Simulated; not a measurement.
## Convergence series on CaSnF4 (P1, 6 atoms in the cell)

```
CaSnF4
1.0
    4.00455     0.00000     0.00000
    0.00000     4.00455     0.00000
    0.00000     0.00000     5.78047
Ca Sn F
1 1 4
Direct
  0.00189   0.00410   0.49764
  0.49573   0.51161   0.00358
  0.49776   0.99854   0.26333
  0.50398   0.99667   0.73592
  0.00573   0.49346   0.26448
  0.99491   0.49562   0.73505
```

Method: HSE06, default PAW files made with PBE (plane waves).

The starting cell comes from a database of computed structures (which also holds hypothetical and non-ambient phases and stackings), without a prior relaxation at this level. Its atoms were displaced at random from the sites of space group no. 123. The program's pressure includes its estimate of the finite-basis (Pulay) stress.

Held fixed: basis.ecutwfc = 420 eV; hamiltonian.xc = hse06; hamiltonian.pseudopotentials = {kind: paw} (the program's default PAW files); scf.occupations.method = fixed.

ΔF is the free energy per atom less that of the last row (4 4 3).

```csv
kpoints.mp_grid.grid,ΔF (meV/atom),pressure (GPa),largest force (eV/Å),gap on the mesh (eV),k-points
2 2 2,5.6,-1.30,0.249,4.630,8
3 3 2,0.51,-1.44,0.249,4.728,10
4 4 2,0.51,-1.44,0.250,4.600,20
4 4 3,0.00,-1.45,0.250,4.804,26
```

Gap on the mesh within 0.01 eV of the last row: only the last setting itself: the one before it still differs by 0.20 eV, so the series does not show convergence to this tolerance.

Pressure within 0.1 GPa of the last row: from kpoints.mp_grid.grid = 3 3 2 on; the one before it is off by 0.16 GPa. The value it settles on is -1.45 GPa at this level of theory and with the other settings as held.

Gaps are taken between levels on the mesh.

Keys are those of the program.
